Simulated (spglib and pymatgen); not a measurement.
An unreduced description of a crystal follows.

```cif
data_Cl4K12O4
_chemical_formula_sum 'Cl4 K12 O4'
_space_group_name_H-M_alt 'P 1'
_space_group_IT_number 1
_cell_length_a 7.31195
_cell_length_b 10.22991
_cell_length_c 12.48778
_cell_angle_alpha 34.996
_cell_angle_beta 90.000
_cell_angle_gamma 90.000
loop_
_space_group_symop_operation_xyz
  'x, y, z'
loop_
_atom_site_label
_atom_site_type_symbol
_atom_site_fract_x
_atom_site_fract_y
_atom_site_fract_z
_atom_site_occupancy
Cl1 Cl 0.93643 0.38813 0.60214 1
Cl2 Cl 0.84545 0.87091 0.61936 1
Cl3 Cl 0.43643 0.87091 0.11936 1
Cl4 Cl 0.34545 0.38813 0.10214 1
K1 K 0.59536 0.79724 0.90697 1
K2 K 0.86758 0.94779 0.04248 1
K3 K 0.91430 0.31125 0.17902 1
K4 K 0.59536 0.36936 0.90697 1
K5 K 0.36758 0.31125 0.67902 1
K6 K 0.09536 0.46180 0.81453 1
K7 K 0.68652 0.79724 0.40697 1
K8 K 0.41430 0.94779 0.54248 1
K9 K 0.18652 0.46180 0.31453 1
K10 K 0.68652 0.36936 0.40697 1
K11 K 0.09536 0.88968 0.81453 1
K12 K 0.18652 0.88968 0.31453 1
O1 O 0.89094 0.62952 0.11075 1
O2 O 0.39094 0.62952 0.61075 1
O3 O 0.39094 0.12952 0.61075 1
O4 O 0.89094 0.12952 0.11075 1
```

### Question
What is the symmetry of this crystal? Give space group, standard cell and sites.

### Answer
Orthorhombic, point group mmm, Pearson symbol oP20; the primitive cell holds 20 atoms. Sites, in one of the equivalent choices of origin:

Space group Pnma (No. 62); a = 7.312 Å, b = 10.230 Å, c = 7.162 Å, α = β = γ = 90.00°

```json
[
 {"atom": "K", "site": "4c", "symmetry": ".m.", "x": "0.0234", "y": "0.2500", "z": "0.5683"},
 {"atom": "K", "site": "8d", "symmetry": "1", "x": "0.2044", "y": "0.0361", "z": "0.2038"},
 {"atom": "Cl", "site": "4c", "symmetry": ".m.", "x": "0.4545", "y": "0.2500", "z": "0.4914"},
 {"atom": "O", "site": "4b", "symmetry": "-1", "x": "0.0000", "y": "0.0000", "z": "0.5000"}
]
```

Structure: Materials Project mp-572291, relaxed with DFT. (spglib and pymatgen; tolerance 0.01 Å.)
